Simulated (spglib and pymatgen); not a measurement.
An unreduced description of a crystal follows.

```yaml
crystal:
  lattice:
    - [0.00000, -4.19404, 4.19404]
    - [0.00000, 8.38809, 0.00000]
    - [-4.19404, -8.38809, -4.19404]
  atoms:
    - { symbol: Ba, position: [0.32584, 0.30964, 0.53561] }
    - { symbol: Ba, position: [0.32584, 0.80964, 0.53561] }
    - { symbol: O, position: [0.79996, 0.29670, 0.03561] }
    - { symbol: O, position: [0.32584, 0.82258, 0.03561] }
    - { symbol: O, position: [0.79996, 0.77082, 0.50973] }
    - { symbol: O, position: [0.32584, 0.29670, 0.03561] }
    - { symbol: O, position: [0.85172, 0.82258, 0.03561] }
    - { symbol: O, position: [0.85172, 0.34846, 0.56149] }
    - { symbol: Ru, position: [0.32584, 0.05964, 0.03561] }
    - { symbol: Tm, position: [0.32584, 0.55964, 0.03561] }
```

Find the space group, the conventional cell and the occupied Wyckoff positions.

Cubic, point group m-3m, Pearson symbol cF40; the primitive cell holds 10 atoms. Sites, in one of the equivalent choices of origin:

Space group Fm-3m (No. 225); a = 8.3881 Å, b = 8.3881 Å, c = 8.3881 Å, α = 90.00°, β = 90.00°, γ = 90.00°

```
atom  site  symmetry       x       y       z
----  ----  --------  ------  ------  ------
Ba      8c      -43m  0.2500  0.2500  0.2500
Tm      4b      m-3m  0.5000  0.5000  0.5000
Ru      4a      m-3m  0.0000  0.0000  0.0000
O      24e      4m.m  0.0000  0.0000  0.2371
```

Coordinates from mp-12729 of the Materials Project (computed, not measured). (spglib and pymatgen; tolerance 0.01 Å.)
